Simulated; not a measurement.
**A hypothetical structure for CoAgS2**

Starting from a made-up structure for CoAgS2, the aim is the relaxed cell, its shortest contacts and, where a second run follows, its electronic structure.

Calculated with an electronic-structure code; DFT, PBE, plane-wave PAW, files of the set soft_1, scalar-relativistic, ferromagnetic start, cell and ions relaxed at zero pressure; PAW set soft_1.

**1. The structure**

Symmetry: P2_1/c, No. 14, monoclinic system. Conventional cell: a = 6.865 Å, b = 3.311 Å, c = 7.005 Å, α = 90.00°, β = 107.81°, γ = 90.00°. Nearest to Ag lie 6 S at 2.55 to 3.19 Å. Nearest to Co lie 4 S at 2.17 to 2.23 Å. Nearest to S lie 3 Co at 2.17 to 3.20 Å and 3 Ag at 2.55 to 3.19 Å. Farther neighbours and most contacts between anions are not listed.

**2. Relaxation of the guess**

The guessed cell has no reason to be at equilibrium. It is relaxed with the atoms, within the space group of the guess.

Contents of input.yaml:

```yaml
crystal:
  lattice:
    - [6.865, 0.0, 0.0]
    - [0.0, 3.311, 0.0]
    - [-2.142559655, 0.0, 6.669292551]
  atoms:
    - { symbol: Ag, position: [0.0, 0.5, 0.5] }
    - { symbol: Ag, position: [0.0, 0.0, 0.0] }
    - { symbol: Co, position: [0.5, 0.5, 0.0], spin: 2.0 }
    - { symbol: Co, position: [0.5, 0.0, 0.5], spin: 2.0 }
    - { symbol: S, position: [0.2988, 0.988, 0.8554] }
    - { symbol: S, position: [0.7012, 0.488, 0.6446] }
    - { symbol: S, position: [0.7012, 0.012, 0.1446] }
    - { symbol: S, position: [0.2988, 0.512, 0.3554] }
magnetization:
  spin_polarized: true
kpoints:
  mp_grid: { grid: [4, 8, 4] }
scf:
  occupations: { method: fermi_dirac, width: 0.05 }
hamiltonian:
  xc: pbe
  pseudopotentials: { kind: paw, paw: { folder: soft_1 } }
relax:
  f_tol: 0.015
  max_steps: 70
  cell: {}
output:
  forces: true
  stress: true
```

The run is started by

```sh
> dft run input.yaml --threads 4 --pin off --max-ram 10240MiB --backend cpu --events-out ev --progress --plain --runs-dir out
```

Numbers of over 12 decimals in the logs are rounded to 6 here.

Output:

```text
Engine: dft, x86_64-unknown-linux-gnu
Pseudopotentials: kind: paw
Pseudopotential: Ag, paw, valence charge 19, recommended cutoff 420 eV (normal), soft_1/Ag.paw
Pseudopotential: Co, paw, valence charge 17, recommended cutoff 420 eV (normal), soft_1/Co.paw
Pseudopotential: S, paw, valence charge 6, recommended cutoff 420 eV (normal), soft_1/S.paw
Functional definition: PBE
  parameter kappa = 0.804
  parameter beta = 0.066725
  exchange = pbe_x(kappa = kappa, mu = beta*pi^2/3)
  correlation = pbe_c(beta = beta)
Crystal: 8 atoms, lattice volume = 151.593 Å³
Basis set: ecut = 420 eV, 2965 PW (Γ), exchange–correlation on 96×48×96 points (8 copies of the dense FFT grid, shifted against one another)
Bands: 60, of which v1, the nominal top of the filled ones, is band 48 counted from 1 (47 counted from 0)
Symmetry: 4 space group operations
Space group: P21/c (ITA 14), of the structure as read, at distance tolerance 5.3e-5 Å
Magnetic group: BNS 14.75 (UNI 82), of the structure as read, at distance tolerance 5.3e-5 Å
k-points: 50 of 128
Non-local potential: Ag, projectors of the file, l = 0: 3, l = 1: 2, l = 2: 2, l = 3: 1
Non-local potential: Co, projectors of the file, l = 0: 3, l = 1: 2, l = 2: 3, l = 3: 1
Non-local potential: S, projectors of the file, l = 0: 2, l = 1: 2, l = 2: 1
PAW form: soft (Blöchl's): semilocal exchange-correlation on the pseudo side does not see the compensation charge
PAW one-centre angular grid: Ag, 590 points (default); XC on 64 Gauss nodes
PAW one-centre angular grid: Co, 590 points (default); XC on 64 Gauss nodes
PAW one-centre angular grid: S, 110 points (default); XC on 64 Gauss nodes
Initial density: superposition of atomic densities (chi_scale 0.1, normalization cell)
Starting moments: Σ|m| = 4 μB on 2 of 8 sites
Initial wavefunctions: pseudopotential atomic-orbital guess
Functional: x = pbe(κ = 0.804, μ = 0.219515), c = pbe(β = 0.066725)
SCF iter   1: F=—  HF=-29041.472158 eV  |F-HF|=—  |Δ(HF+E_count)|=         —  Δρ=2.90e-2 (↑2.80e-2 ↓2.90e-2)  dr2=7.25e0  dr2_m=2.13e-1  M=3.868 μB ∫|m|=4.124 μB  β_m=0.30  ethr=3.10e-3  ⟨swp⟩=7.1  Hψ=24668  notcnv=0  defer=43
Mixer restart at iter 1: flushing history
preconditioner: auto → Kerker (q_TF=auto, 2.528 Å⁻¹)  [metal: Δε(μ)=0.001 eV  Ē_g=7.889 eV  σ=0.050 eV  W_gap=0.01  n_scr=40 (ndim 8)  ℏωp=24.1 eV  f_vac=0.000  D(μ)=9.39/eV (n_scr^D=94)]
spin=Collinear: Kerker preconditioning applied to the charge; magnetization (m = ρ↑ − ρ↓) channel mixes plain (no charge-response kernel on spin).
SCF iter   2: F=—  HF=-29040.992619 eV  |F-HF|=—  |Δ(HF+E_count)|=   4.80e-1  Δρ=2.35e-2 (↑1.74e-2 ↓2.35e-2)  dr2=4.13e0  dr2_m=1.50e-1  M=3.797 μB ∫|m|=4.051 μB  β_m=0.55  ethr=3.10e-3  ⟨swp⟩=2.0  Hψ=7617  notcnv=0  defer=340
SCF iter   3: F=—  HF=-29042.045088 eV  |F-HF|=—  |Δ(HF+E_count)|=    1.05e0  Δρ=1.33e-2 (↑1.33e-2 ↓1.08e-2)  dr2=1.02e0  dr2_m=1.19e-1  M=3.614 μB ∫|m|=3.848 μB  β_m=0.61  ethr=3.10e-3  ⟨swp⟩=3.2  Hψ=10052  notcnv=0  defer=348
SCF iter   4: F=—  HF=-29041.980143 eV  |F-HF|=—  |Δ(HF+E_count)|=   6.49e-2  Δρ=2.03e-2 (↑4.52e-3 ↓2.03e-2)  dr2=1.39e0  dr2_m=9.98e-2  M=3.332 μB ∫|m|=3.558 μB  β_m=0.61  ethr=1.06e-3  ⟨swp⟩=3.1  Hψ=11500  notcnv=0  defer=412
SCF iter   5: F=—  HF=-29041.586202 eV  |F-HF|=—  |Δ(HF+E_count)|=   3.94e-1  Δρ=1.41e-2 (↑1.41e-2 ↓1.18e-2)  dr2=6.33e-1  dr2_m=6.68e-3  M=3.225 μB ∫|m|=3.366 μB  β_m=0.62  ethr=1.06e-3  ⟨swp⟩=3.4  Hψ=11627  notcnv=0  defer=412
SCF iter   6: F=—  HF=-29041.811976 eV  |F-HF|=—  |Δ(HF+E_count)|=   2.26e-1  Δρ=8.31e-3 (↑7.99e-3 ↓8.31e-3)  dr2=2.80e-1  dr2_m=1.29e-3  M=3.280 μB ∫|m|=3.410 μB  β_m=0.81  ethr=6.60e-4  ⟨swp⟩=2.5  Hψ=8189  notcnv=0  defer=413
SCF iter   7: F=—  HF=-29041.863378 eV  |F-HF|=—  |Δ(HF+E_count)|=         —  Δρ=1.91e-3 (↑5.71e-4 ↓1.91e-3)  dr2=6.34e-3  dr2_m=1.01e-3  M=3.345 μB ∫|m|=3.467 μB  β_m=0.81  ethr=2.91e-4  ⟨swp⟩=3.0  Hψ=9005  notcnv=0  defer=413
Mixer restart at iter 7: flushing history
SCF iter   8: F=—  HF=-29041.866677 eV  |F-HF|=—  |Δ(HF+E_count)|=   3.30e-3  Δρ=1.77e-3 (↑1.52e-3 ↓1.77e-3)  dr2=1.15e-2  dr2_m=1.35e-4  M=3.328 μB ∫|m|=3.447 μB  β_m=0.81  ethr=6.61e-6  ⟨swp⟩=2.0  Hψ=12433  notcnv=0  defer=416
SCF iter   9: F=—  HF=-29041.865003 eV  |F-HF|=—  |Δ(HF+E_count)|=   1.67e-3  Δρ=7.61e-4 (↑2.42e-4 ↓7.61e-4)  dr2=1.07e-3  dr2_m=1.43e-4  M=3.347 μB ∫|m|=3.464 μB  β_m=0.90  ethr=6.61e-6  ⟨swp⟩=2.0  Hψ=11105  notcnv=0  defer=413
SCF iter  10: F=—  HF=-29041.865321 eV  |F-HF|=—  |Δ(HF+E_count)|=   3.18e-4  Δρ=4.14e-4 (↑2.20e-4 ↓4.14e-4)  dr2=4.71e-4  dr2_m=2.97e-5  M=3.340 μB ∫|m|=3.455 μB  β_m=0.87  ethr=1.12e-6  ⟨swp⟩=2.0  Hψ=10601  notcnv=0  defer=413
SCF iter  11: F=—  HF=-29041.865330 eV  |F-HF|=—  |Δ(HF+E_count)|=   8.81e-6  Δρ=3.04e-4 (↑1.03e-4 ↓3.04e-4)  dr2=2.08e-4  dr2_m=2.60e-5  M=3.337 μB ∫|m|=3.451 μB  β_m=0.94  ethr=4.90e-7  ⟨swp⟩=2.1  Hψ=9412  notcnv=0  defer=413
SCF iter  12: F=—  HF=-29041.865358 eV  |F-HF|=—  |Δ(HF+E_count)|=   2.82e-5  Δρ=2.02e-4 (↑3.02e-5 ↓2.02e-4)  dr2=4.88e-5  dr2_m=1.35e-5  M=3.337 μB ∫|m|=3.450 μB  β_m=0.94  ethr=2.17e-7  ⟨swp⟩=2.0  Hψ=10240  notcnv=0  defer=413
SCF iter  13: F=—  HF=-29041.865369 eV  |F-HF|=—  |Δ(HF+E_count)|=   1.08e-5  Δρ=1.02e-4 (↑3.49e-5 ↓1.02e-4)  dr2=1.94e-5  dr2_m=1.97e-6  M=3.336 μB ∫|m|=3.449 μB  β_m=0.97  ethr=5.09e-8  ⟨swp⟩=1.9  Hψ=6542  notcnv=0  defer=413
SCF iter  14: F=—  HF=-29041.865376 eV  |F-HF|=—  |Δ(HF+E_count)|=   7.11e-6  Δρ=2.54e-5 (↑6.06e-6 ↓2.54e-5)  dr2=6.34e-7  dr2_m=2.47e-7  M=3.334 μB ∫|m|=3.447 μB  β_m=0.98  ethr=2.02e-8  ⟨swp⟩=2.0  Hψ=10845  notcnv=0  defer=413
SCF iter  15: F=—  HF=-29041.865378 eV  |F-HF|=—  |Δ(HF+E_count)|=   1.30e-6  Δρ=9.74e-6 (↑3.33e-6 ↓9.74e-6)  dr2=1.87e-7  dr2_m=2.79e-8  M=3.333 μB ∫|m|=3.445 μB  β_m=0.99  ethr=6.60e-10  ⟨swp⟩=2.2  Hψ=10936  notcnv=0  defer=413
SCF iter  16: F=—  HF=-29041.865378 eV  |F-HF|=—  |Δ(HF+E_count)|=   9.77e-8  Δρ=7.79e-6 (↑2.54e-6 ↓7.79e-6)  dr2=1.50e-7  dr2_m=1.32e-8  M=3.333 μB ∫|m|=3.445 μB  β_m=1.00  ethr=1.95e-10  ⟨swp⟩=2.0  Hψ=10900  notcnv=0  defer=413
SCF iter  17: F=—  HF=-29041.865378 eV  |F-HF|=—  |Δ(HF+E_count)|=   2.51e-8  Δρ=6.53e-6 (↑1.95e-6 ↓6.53e-6)  dr2=1.02e-7  dr2_m=8.57e-9  M=3.333 μB ∫|m|=3.445 μB  β_m=1.00  ethr=1.57e-10  ⟨swp⟩=1.0  Hψ=6000  notcnv=0  defer=413
SCF iter  18: F=—  HF=-29041.865378 eV  |F-HF|=—  |Δ(HF+E_count)|=   4.99e-9  Δρ=1.04e-6 (↑3.39e-7 ↓1.04e-6)  dr2=1.73e-9  dr2_m=4.43e-10  M=3.333 μB ∫|m|=3.445 μB  β_m=1.00  ethr=1.07e-10  ⟨swp⟩=2.0  Hψ=7241  notcnv=0  defer=413
[...]
relax step  15: F+E_penalty+E_count = -29044.38603500 eV  Δ(F+E_penalty+E_count) = -3.441e-2 eV  max|allowed force component| = 4.157e-2 eV/Å  Δτ_max = 0.0744 Å  P = -0.042 GPa  Ω = 139.528 Å³  energy of the carried Pulay correction = -9.285e-4 eV  (10 SCF iters, dr2 threshold 8.00e-7 eV, accepted)
relax step  16: F+E_penalty+E_count = -29044.38665165 eV  Δ(F+E_penalty+E_count) = -6.167e-4 eV  max|allowed force component| = 1.858e-2 eV/Å  Δτ_max = 0.0141 Å  P = +0.044 GPa  Ω = 139.469 Å³  energy of the carried Pulay correction = -8.894e-4 eV  (8 SCF iters, dr2 threshold 1.08e-7 eV, accepted)
relax step  17: F+E_penalty+E_count = -29044.38674221 eV  Δ(F+E_penalty+E_count) = -9.056e-5 eV  max|allowed force component| = 1.113e-3 eV/Å  Δτ_max = 0.0011 Å  P = -0.004 GPa  Ω = 139.503 Å³  energy of the carried Pulay correction = -9.060e-4 eV  (8 SCF iters, dr2 threshold 4.69e-8 eV, accepted)
relax step  18: F+E_penalty+E_count = -29044.38887295 eV  Δ(F+E_penalty+E_count) = -2.131e-3 eV  max|allowed force component| = 1.398e-3 eV/Å  Δτ_max = 0.0000 Å  P = +0.010 GPa  Ω = 139.503 Å³  stress off target by 5.51e-2 GPa  SCF on the basis re-selected at this cell (its energy is not comparable with the rows above)  (10 SCF iters)
relax step  19: F+E_penalty+E_count = -29044.38891289 eV  Δ(F+E_penalty+E_count) = -3.994e-5 eV  max|allowed force component| = 4.123e-4 eV/Å  Δτ_max = 0.0025 Å  P = +0.000 GPa  Ω = 139.521 Å³  energy of the carried Pulay correction = -7.388e-6 eV  (7 SCF iters, dr2 threshold 7.60e-9 eV, accepted)
iter 1 solved again at ethr=1.22e-6 eV; its pass at ethr=3.10e-3 eV (dr2=1.17e-3 eV) is discarded
SCF iter   1: F=—  HF=-29044.388908 eV  |F-HF|=—  |Δ(HF+E_count)|=         —  Δρ=2.02e-6 (↑2.00e-6 ↓2.02e-6)  dr2=1.23e-8  dr2_m=3.18e-12  M=0.000 μB ∫|m|=0.000 μB  β_m=0.65  ethr=1.22e-6  ⟨swp⟩=3.7  Hψ=42855  notcnv=0
eigensolver tolerance schedule: the retry pair's looser diagonalisation over-reported the residual by 95369.79 of it (diagonalisation noise at an unbounded share of the residual, at the tolerance the schedule requests for it); recorded, not acted on — ethr = c·dr2/N_el stays at c = 1.0e-1
preconditioner: auto → Resta (q_TF=auto, 2.563 Å⁻¹)  ε∞=9.1  [insulator: Δε(μ)=0.538 eV  Ē_g=8.860 eV  σ=0.050 eV  W_gap=0.99  n_scr=38 (ndim 8)  ℏωp=25.1 eV  f_vac=0.011  D(μ)=0.03/eV (n_scr^D=0)  ε∞_Penn≈9.1]
spin=Collinear: Resta preconditioning applied to the charge; magnetization (m = ρ↑ − ρ↓) channel mixes plain (no charge-response kernel on spin).
SCF iter   2: F=—  HF=-29044.388912 eV  |F-HF|=—  |Δ(HF+E_count)|=   4.18e-6  Δρ=1.33e-6 (↑1.32e-6 ↓1.33e-6)  dr2=5.77e-9  dr2_m=7.35e-13  M=0.000 μB ∫|m|=0.000 μB  β_m=0.36  ethr=1.28e-11  ⟨swp⟩=4.6  Hψ=17250  notcnv=0
SCF iter   3: F=—  HF=-29044.388912 eV  |F-HF|=—  |Δ(HF+E_count)|=   1.97e-9  Δρ=7.92e-7 (↑7.84e-7 ↓7.92e-7)  dr2=1.74e-9  dr2_m=7.45e-13  M=0.000 μB ∫|m|=0.000 μB  β_m=0.67  ethr=6.01e-12  ⟨swp⟩=2.4  Hψ=8916  notcnv=0
SCF iter   4: F=—  HF=-29044.388912 eV  |F-HF|=—  |Δ(HF+E_count)|=   1.10e-9  Δρ=3.90e-7 (↑3.89e-7 ↓3.90e-7)  dr2=4.22e-10  dr2_m=2.15e-13  M=0.000 μB ∫|m|=0.000 μB  β_m=0.80  ethr=1.82e-12  ⟨swp⟩=2.2  Hψ=9208  notcnv=0
SCF iter   5: F=—  HF=-29044.388912 eV  |F-HF|=—  |Δ(HF+E_count)|=  2.73e-10  Δρ=1.63e-7 (↑1.63e-7 ↓1.62e-7)  dr2=1.54e-10  dr2_m=1.94e-14  M=0.000 μB ∫|m|=0.000 μB  β_m=0.70  ethr=1.00e-12  ⟨swp⟩=2.3  Hψ=8087  notcnv=0
SCF iter   6: F=-29044.388912 eV  HF=-29044.388912 eV  |F-HF|=3.27e-11  |Δ(HF+E_count)|=  3.64e-12  Δρ=1.34e-7 (↑1.34e-7 ↓1.34e-7)  dr2=5.53e-11  dr2_m=2.65e-15  M=-0.000 μB ∫|m|=0.000 μB  ethr=1.00e-12  ⟨swp⟩=3.3  Hψ=20054  notcnv=0
the starting moments were not kept: the SCF closed with an absolute magnetisation of 6.5e-8 μB, where they sum to 4 μB in size (2 sites). That is at most 0.1 of that sum. Measured as dr2_m measures the in/out step, that magnetisation stands 6.8e-16 eV from none, at or under the dr2_threshold of 8.0e-11 eV: it is no larger than a step whose dr2_m would equal this threshold.
SCF 20 converged in 6 iterations: F = -29044.388912 eV  dr2 = 5.53e-11
relax step  20: F+E_penalty+E_count = -29044.38891202 eV  Δ(F+E_penalty+E_count) = +8.683e-7 eV  max|allowed force component| = 4.142e-4 eV/Å  Δτ_max = 0.0000 Å  P = +0.000 GPa  Ω = 139.521 Å³  stress off target by 7.70e-3 GPa  SCF on the basis re-selected at this cell (its energy is not comparable with the rows above)  (6 SCF iters)
basis re-selected at this cell: Δ(F+E_penalty+E_count) = +8.683e-7 eV, ΔP = +0.000 GPa vs the last step (what re-selecting the basis moved, of the pressure what is left beyond the Pulay correction that the steps carried, after the strain that the cell walked since its last selection, with what the two solves' SCF thresholds leave and, on support functions, any second-order correction that the steps lacked; it is no m [...]
SCF converged after 6 iterations
Magnetization: -0.0000 μB (48.0000 up, 48.0000 down)
Absolute magnetization: 0.0000 μB (∫|ρ↑−ρ↓|, with the PAW one-centre terms)
Spin contamination: 0.0000 ħ² per cell (⟨S²⟩ above its minimum at these occupations)
Per-site moments (μB) at R_I (Å): [(-2.7728089438294e-10, 0.991902), (-2.772808303698704e-10, 0.991902), (-2.3059932481835077e-9, 0.929512), (-2.3059931226011803e-9, 0.929512), (1.1960909759775429e-9, 0.929512), (1.196091044399009e-9, 0.929512), (1.1960910704226028e-9, 0.929512), (1.1960909456685298e-9, 0.929512)]
Free energy (F): -29044.388912 eV
Harris-Foulkes:  -29044.388912 eV  (|F-HF|=3.27e-11)
Internal energy: -29044.388284 eV  (E = F + TS)
E sigma→0 (E₀):  -29044.388598 eV
Entropy (-TS):   -0.000628 eV (-0.079 meV/atom)
Fermi energy:    10.553302 eV
--- Per-component energies (eV) ---
  E_band       = -1396.161217
  E_kinetic    = 1948.821557
  E_local      = -13940.608382  (includes V_loc(G=0)·N_el)
  E_nonlocal   = 1070.795666
  E_hartree    = 6324.645840
  E_xc         = -858.370527
  E_vxc        = -971.228219  (∫ρ·V_xc dr)
  E_paw        = -13490.792935  (= ΣΔE_a)
  E_vpaw       = -2153.234979  (= ΣTr[D̂ρ^β])
  E_aug_tail   = 0.000725  (compensation charges beyond the density's cutoff)
  E_ewald      = -10098.880228
  E_smearing   = -0.000628  (= −TS)
  E_closure    = 0.000000  (closes the sum)
  Σ components = -29044.388912   (vs F -29044.388912, Δ=0.00e0)
--- Forces (eV/Å), atoms counted from 1 ---
  atom   1  Ag     0.00000000     0.00000000     0.00000000
  atom   2  Ag     0.00000000    -0.00000000    -0.00000000
  atom   3  Co     0.00000000     0.00000000    -0.00000000
  atom   4  Co     0.00000000     0.00000000    -0.00000000
  atom   5  S     -0.00026831    -0.00000610     0.00041419
  atom   6  S      0.00026831    -0.00000610    -0.00041419
  atom   7  S      0.00026831     0.00000610    -0.00041419
  atom   8  S     -0.00026831     0.00000610     0.00041419
  max |Σ_I F_I| component: 5.42e-20 eV/Å
--- Stress (GPa, compression-positive) ---
        0.001227       0.000000       0.006084
        0.000000      -0.002397       0.000000
        0.006084       0.000000       0.001987
  P = ⅓ Tr σ = 0.0003 GPa (0.003 kbar)
--- Relaxed structure (17 steps of the walk, 17 accepted, 3 SCFs on fresh bases) ---
  F+E_penalty+E_count = -29044.38891202 eV   max|allowed force component| = 4.142e-4 eV/Å   (the final SCF, on the basis selected at the relaxed cell)
  cell:  # Å, volume = 139.5214 Å³
    - [7.025084, 0.0, 2.113291]
    - [0.0, 3.374585, 0.0]
    - [-0.139476, 0.0, 5.843346]
  atoms:
    - { symbol: Ag, position: [0.0, 0.5, 0.5] }
    - { symbol: Ag, position: [-2.0309849069138105e-19, 2.6196367803938375e-19, 2.601060701283374e-19] }
    - { symbol: Co, position: [0.500000, 0.5, 0.0] }
    - { symbol: Co, position: [0.500000, 2.6196367803938495e-19, 0.500000] }
    - { symbol: S, position: [0.339946, 1.000000, 0.886601] }
    - { symbol: S, position: [0.660054, 0.500000, 0.613399] }
    - { symbol: S, position: [0.660054, -2.2010621700001082e-7, 0.113399] }
    - { symbol: S, position: [0.339946, 0.500000, 0.386601] }
```

Elapsed: 1.7 min, on 4 threads of AMD EPYC 9B45 (Zen 5), shared host; peak memory 1 GiB; 6.4 min of CPU time.

The steps of the relaxation:

| step | energy less that of the first step (eV) | largest force component (eV/Å) | pressure (GPa) | volume (Å³) |
| --- | --- | --- | --- | --- |
| 1 | 0.0000 | 0.4982 | -1.35 | 151.59 |
| 2 | -0.2891 | 0.3818 | 1.09 | 138.61 |
| 3 | -0.6037 | 0.8258 | -2.15 | 134.48 |
| 4 | -1.1109 | 0.5363 | 3.66 | 125.27 |
| 5 | -1.3484 | 0.4626 | 5.59 | 124.15 |
| 6 | -1.6579 | 0.3444 | 2.99 | 128.27 |
| 7 | -1.8936 | 0.2651 | 0.82 | 131.96 |
| 8 | -2.0809 | 0.2887 | 0.75 | 134.39 |
| 9 | -2.2481 | 0.2186 | 0.41 | 136.05 |
| 10 | -2.3280 | 0.0282 | -0.49 | 138.01 |
| 11 | -2.3299 | 0.0010 | 0.03 | 137.22 |
| 12 | -2.3299 | 0.0006 | -0.01 | 137.24 |
| 13* | -2.4280 | 0.0061 | 1.05 | 137.24 |
| 14 | -2.4863 | 0.0081 | 0.51 | 138.45 |
| 15 | -2.5207 | 0.0416 | -0.04 | 139.53 |
| 16 | -2.5213 | 0.0186 | 0.04 | 139.47 |
| 17 | -2.5214 | 0.0011 | 0.00 | 139.50 |
| 18* | -2.5235 | 0.0014 | 0.01 | 139.50 |
| 19 | -2.5235 | 0.0004 | 0.00 | 139.52 |
| 20* | -2.5235 | 0.0004 | 0.00 | 139.52 |

Relaxation steps marked * repeat the geometry before them on a plane-wave basis chosen anew for their cell, so energy and pressure can jump there.

Forces are held to the 4 operations that the run works with; a distortion that breaks them can't arise in this run.

| cell as run | before | after | change |
| --- | --- | --- | --- |
| a (Å) | 6.865 | 7.336 | +6.9 % |
| b (Å) | 3.311 | 3.375 | +1.9 % |
| c (Å) | 7.005 | 5.845 | -16.6 % |
| β (°) | 107.81 | 74.62 | -30.8 % |
| volume (Å³/atom) | 18.95 | 17.44 | -8.0 % |

The atoms that moved most (Å, as changes of fractional coordinates times the final cell):

| atom | dx | dy | dz | length |
| --- | --- | --- | --- | --- |
| S5 | 0.285 | 0.040 | 0.269 | 0.394 |
| S6 | -0.285 | 0.040 | -0.269 | 0.394 |
| S8 | 0.285 | -0.040 | 0.269 | 0.394 |
| S7 | -0.285 | -0.040 | -0.269 | 0.394 |

Final coordinates:

```xyz
8
Lattice="7.0251 0.0000 2.1133 0.0000 3.3746 0.0000 -0.1395 0.0000 5.8433" Properties=species:S:1:pos:R:3 pbc="T T T"
Ag   -0.0697    1.6873    2.9217
Ag    0.0000    0.0000    0.0000
Co    3.5125    1.6873    1.0566
Co    3.4428    0.0000    3.9783
S     2.2645    3.3746    5.8991
S     4.5514    1.6873    4.9792
S     4.6211    0.0000    2.0575
S     2.3342    1.6873    2.9774
```

This step gave:

| Item | Value |
| --- | --- |
| free energy | -29044.3889 eV |
| energy at zero smearing | -29044.3886 eV |
| smearing term TS | 6.28e-4 eV |
| Fermi energy | 10.55 eV |
| gap by band count | 0.5375 eV |
| electrons | 96 |
| symmetry operations | 4 |
| pressure | 2.73e-4 GPa |

The shortest distance of each pair, which need not be the same contact before and after:

| pair | guess (Å) | relaxed (Å) |
| --- | --- | --- |
| Co–S | 2.165 | 2.253 |
| Ag–S | 2.551 | 2.405 |
| S–S | 2.884 | 2.987 |
| Ag–Ag | 3.311 | 3.375 |
| Co–Co | 3.311 | 3.375 |

The relaxation ends with a largest force component of 4.1e-4 eV/Å and a pressure of 0.00 GPa. No moment survives the cycle: this start ends non-magnetic.

**3. Summary of results**

```
space group, relaxed : R-3m
conventional cell    : a = 3.375, b = 3.375, c = 21.221 Å; α = 90.0°, β = 90.0°, γ = 120.0°
volume per atom      : 17.44 Å³ (guess 18.95)
total moment         : 0.00 μB in the cell of 8 atoms
```

CoAgS2 relaxes to R-3m with a = 3.375, b = 3.375 and c = 21.221 Å. The guessed volume was 9 % too large. The symmetry rose from P2_1/c to R-3m, so the distortion of the structure type doesn't survive with these elements. The moments died out from this one start and weren't seeded again at the relaxed cell. Mesh and cutoff weren't tested. A vector of the cell changed its length by 17 %, more than the volume shows. No dispersion term is used, so weakly bound directions may come out too long. Nothing here tests whether the compound is stable against decomposition.

[Logs are printed without paths, hosts, clocks, repeated set-up lines and the standing remarks that a program may print on its own settings, such as how far it seeks lower states.]

[Hosts, paths, dates, database ids (printed as entryN), source tags and the programs' standing remarks are cut or masked in the printed files.]
